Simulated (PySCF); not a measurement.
Gas-phase reaction: 2 H2BNH2 + 4 H → B2H6 + 2 NH3

Energies from PySCF, thermal terms from the rigid-rotor harmonic-oscillator model, ideal gas at 1 bar. † marks an energy on the PBE0/def2-TZVP geometry and frequencies; other levels use their own. 6-31G* has spherical d functions here. Open shells (unrestricted): H (multiplicity 2); the rest are closed-shell singlets. B3LYP is the form with VWN-RPA correlation. H2BNH2: computed as isolated molecules; such fragments, hydroxides, amides, oligomers or adducts are transient or little studied in the gas.

HF/def2-TZVP† gives ΔH°(298 K) = -490 kJ.

Problem. What do B3LYP/6-31G*, M06-2X/def2-TZVP†, PBE0/def2-TZVP give?

Solution. B3LYP/6-31G*: -717 kJ; M06-2X/def2-TZVP†: -723 kJ; PBE0/def2-TZVP: -724 kJ. For scale, ΔH°(298 K) is -490 kJ at this level, -736 kJ at ωB97M-V/def2-TZVP†, and runs from -861 to -462 kJ over the 20 levels computed.
